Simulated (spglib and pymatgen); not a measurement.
Space group Cc (No. 9); a = 5.498 Å, b = 9.972 Å, c = 5.160 Å, α = 90.00°, β = 106.16°, γ = 90.00°

| atom | site | symmetry | x | y | z |
|---|---|---|---|---|---|
| Na | 4a | 1 | 0.0034 | 0.5909 | 0.0091 |
| Na | 4a | 1 | 0.0004 | 0.7449 | 0.4937 |
| Fe | 4a | 1 | 0.4808 | 0.5652 | 0.4867 |
| O | 4a | 1 | 0.2883 | 0.4261 | 0.2297 |
| O | 4a | 1 | 0.3334 | 0.7102 | 0.3286 |
| O | 4a | 1 | 0.1949 | 0.0508 | 0.2544 |

### Question
Expand the sites to the full conventional cell.

### Answer
24 atoms, in fractional coordinates:

| atom | x | y | z |
|---|---|---|---|
| Na | 0.0034 | 0.4091 | 0.5091 |
| Na | 0.0034 | 0.5909 | 0.0091 |
| Na | 0.5034 | 0.0909 | 0.0091 |
| Na | 0.5034 | 0.9091 | 0.5091 |
| Na | 0.0004 | 0.2551 | 0.9937 |
| Na | 0.0004 | 0.7449 | 0.4937 |
| Na | 0.5004 | 0.2449 | 0.4937 |
| Na | 0.5004 | 0.7551 | 0.9937 |
| Fe | 0.4808 | 0.4348 | 0.9867 |
| Fe | 0.4808 | 0.5652 | 0.4867 |
| Fe | 0.9808 | 0.0652 | 0.4867 |
| Fe | 0.9808 | 0.9348 | 0.9867 |
| O | 0.2883 | 0.4261 | 0.2297 |
| O | 0.2883 | 0.5739 | 0.7297 |
| O | 0.7883 | 0.0739 | 0.7297 |
| O | 0.7883 | 0.9261 | 0.2297 |
| O | 0.3333 | 0.2898 | 0.8286 |
| O | 0.3333 | 0.7102 | 0.3286 |
| O | 0.8333 | 0.2102 | 0.3286 |
| O | 0.8333 | 0.7898 | 0.8286 |
| O | 0.1949 | 0.0508 | 0.2544 |
| O | 0.1949 | 0.9492 | 0.7544 |
| O | 0.6949 | 0.4492 | 0.7544 |
| O | 0.6949 | 0.5508 | 0.2544 |

Structure: Materials Project mp-764074, relaxed with DFT. By spglib and pymatgen, symprec 0.01 Å.
